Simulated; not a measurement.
Worked example: self-consistent single point of a (111) slab of Yb (cut from a parent of space group no. 225; 4 atoms in the cell) in the unnamed code.

Method of the run: PBE (plane waves, PAW; the unnamed code).

```
CELL_PARAMETERS angstrom
      3.89432     0.00000     0.00000
      1.94716     3.37258     0.00000
      0.00000     0.00000    23.53911
ATOMIC_POSITIONS crystal
  Yb 0.00000 0.00000 0.29738
  Yb 0.33333 0.33333 0.43246
  Yb 0.66667 0.66667 0.56754
  Yb 0.00000 0.00000 0.70262
```

Reference input (self-consistent single point, DFT, PBE, plane waves, default PAW files): basis.ecutwfc = 420 eV; kpoints.mp_grid.grid = 9 9 1; hamiltonian.xc = pbe; hamiltonian.pseudopotentials = {kind: paw} (the program's default PAW files); scf.occupations.method = fermi_dirac; scf.occupations.width = 0.1 eV. This run's input differs from it in these lines:

Input for the unnamed code:
```diff
@@ -11,3 +11,3 @@
 basis:
-  ecutwfc: 420.0
+  ecutwfc: 250.0
 kpoints:
```

Log, with long lists cut:

```
SCF iter   1: F=—  HF=-55175.619420 eV  |F-HF|=—  |Δ(HF+E_count)|=         —  Δρ=1.55e-2  dr2=1.64e0  ethr=1.77e-3  ⟨swp⟩=5.2  Hψ=2123  notcnv=0
all-band conjugate gradients solve this SCF's bands
preconditioner: auto → LDOS
SCF iter   2: F=—  HF=-55179.910524 eV  |F-HF|=—  |Δ(HF+E_count)|=    4.29e0  Δρ=6.08e-2  dr2=8.53e0  ethr=1.71e-3  ⟨swp⟩=4.8  Hψ=2466  notcnv=0  recentre
   [... lines left out ...]
SCF iter  14: F=—  HF=-55174.655528 eV  |F-HF|=—  |Δ(HF+E_count)|=   3.97e-5  Δρ=3.89e-5  dr2=4.53e-6  ethr=2.34e-7  ⟨swp⟩=2.1  Hψ=1224  notcnv=0
SCF iter  15: F=—  HF=-55174.655368 eV  |F-HF|=—  |Δ(HF+E_count)|=   1.60e-4  Δρ=2.56e-5  dr2=2.17e-6  ethr=4.72e-9  ⟨swp⟩=2.0  Hψ=1196  notcnv=0
SCF iter  16: F=—  HF=-55174.655368 eV  |F-HF|=—  |Δ(HF+E_count)|=   2.10e-7  Δρ=1.24e-5  dr2=4.44e-7  ethr=2.27e-9  ⟨swp⟩=1.0  Hψ=696  notcnv=0
SCF iter  17: F=-55174.655368 eV  HF=-55174.655368 eV  |F-HF|=5.57e-9  |Δ(HF+E_count)|=   7.39e-8  Δρ=1.55e-6  dr2=7.09e-9  ethr=1.04e-10  ⟨swp⟩=3.1  Hψ=2596  notcnv=0
SCF 1 converged in 17 iterations: F = -55174.655368 eV  dr2 = 7.09e-9
Free energy (F): -55174.655368 eV
Internal energy: -55174.490459 eV  (E = F + TS)
E sigma→0 (E₀):  -55174.572913 eV
Entropy (-TS):   -0.164908 eV (-41.227 meV/atom)
Fermi energy:    3.606813 eV
--- Forces (eV/Å), atoms counted from 1 ---
  atom   1  Yb     0.00000000     0.00000000     0.06681839
  atom   2  Yb    -0.00000000    -0.00000000    -0.04282793
  atom   3  Yb     0.00000000     0.00000000     0.04282793
  atom   4  Yb    -0.00000000     0.00000000    -0.06681839
--- Stress (GPa, compression-positive) ---
        0.151648      -0.000000       0.000000
       -0.000000       0.151648      -0.000000
        0.000000      -0.000000      -0.237236
  P = ⅓ Tr σ = 0.0220 GPa (0.220 kbar)
  The stress holds the Pulay correction. Without it, at fixed plane waves, as pw.x and ABINIT print it: P = -19.0637 GPa
```

The run converged in 17 iterations. Against the reference run the free energy rises by 1.13 eV/atom and the largest force goes from 0.230 to 0.067 eV/Å.

The starting cell has typed, rounded lattice constants, without a prior relaxation at this level. The slab is cut from that crystal, and its faces are unrelaxed. Its lattice was rescaled by up to half a per cent. Spin-orbit coupling is off. Spin polarisation is off. The cutoff lies below the one recommended for these files.
